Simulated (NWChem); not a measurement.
```
                    SMILES    formula  geometry optimised at
-  -----------------------  ---------  ---------------------
A  [F][Zr]([Cl])([Cl])[Cl]     ZrCl3F          PBE0/def2-SVP
B    F[SiH2][C@H](F)[SiH3]   CH6F2Si2          PBE0/def2-SVP
C            F[Si@@H](O)NC   CH6FNOSi          PBE0/def2-SVP
D  N1C[SiH2][SiH2][Si@H]1C  C2H11NSi3    PBE-D3(BJ)/def2-SVP
```

**Question.** Rank by dipole moment, lowest first, as NWChem gives it at r2SCAN0/def2-SVP; def2 core potentials past Kr. Flexible species stand in one conformer each, which need not be the lowest.

**Answer.** A (0.02 D), C (0.89 D), D (1.53 D), B (2.11 D)
